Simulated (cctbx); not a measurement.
**Mn2NiS4 across an absorption edge**

Space group C2/c (no. 15), a = 12.2330 Å, b = 6.8920 Å, c = 13.5190 Å, α = 90.00°, β = 90.22°, γ = 90.00°.

| atom | mult. | x | y | z | Ueq (Å²) |
| --- | --- | --- | --- | --- | --- |
| Ni1 | 4 | 0 | 0.0143 | 1/4 | 0.0481 |
| Ni2 | 4 | 3/4 | 1/4 | 0 | 0.0212 |
| Mn1 | 8 | 0.7191 | 0.0006 | 0.7369 | 0.0262 |
| Mn2 | 8 | 0.9722 | 0.7464 | 0.0148 | 0.0262 |
| S1 | 8 | 0.6503 | 0.2725 | 0.8277 | 0.0383 |
| S2 | 8 | 0.6414 | 0.2650 | 0.3148 | 0.0380 |
| S3 | 8 | 0.8982 | 0.0142 | 0.9211 | 0.0178 |
| S4 | 8 | 0.8865 | 0.4831 | 0.9364 | 0.0238 |

The model is made up (kin elements in a known structure type, no relaxation), so it says nothing on whether the phase exists.

Calculated with cctbx: free-atom f′ and f″ from the Sasaki tables, no fine structure; amplitudes in electrons.

```csv
E (eV),F 2 2 0,F 2 0 0,F 3 1 0,F 4 0 0
7733,43.1,7.1,162.6,53.7
8083,48.5,7.0,160.5,50.5
8213,53.2,7.0,158.1,46.3
8273,57.9,7.0,155.6,41.8
8303,62.7,6.9,152.9,37.2
8318,67.7,6.9,150.2,32.7
8325,72.2,6.9,147.7,29.0
8329,77.1,6.9,145.0,25.3
8337,72.6,6.9,146.1,48.0
8341,66.5,6.9,149.1,50.1
8348,61.2,6.9,151.8,52.6
8363,55.4,6.9,154.7,55.7
8393,49.7,6.9,157.7,59.2
8483,42.5,7.0,161.7,64.4
8733,35.6,7.0,166.2,70.7
```

**Question.** Which edge is crossed, and why do the reflections move as they do?

The K edge of Ni. The edge is at 8333 eV. f′ of Ni falls from -3.9 e at 8213 eV to -7.5 e at 4 eV below it, and f″ steps from 0.48 to 3.91 e across it. Over that approach |F| changes by +45 % (2 2 0), -1 % (2 0 0), -8 % (3 1 0) and -45 % (4 0 0): a reflection falls where Ni scatters in phase with the total and rises where it scatters against it; it hardly moves where the Ni term is small or cancels by symmetry. Above the edge the larger f″ enters the imaginary part, where it can add to or cancel the other atoms' f″. The structure is centrosymmetric, so Friedel mates stay equal.

Measured cost: 0.49 s on 1 thread of Arm Neoverse N1, shared host (cctbx, resonant scattering, Mn2NiS4).

[Logs are printed without paths, hosts, clocks, repeated set-up lines and the standing remarks that a program may print on its own settings, such as how far it seeks lower states.]
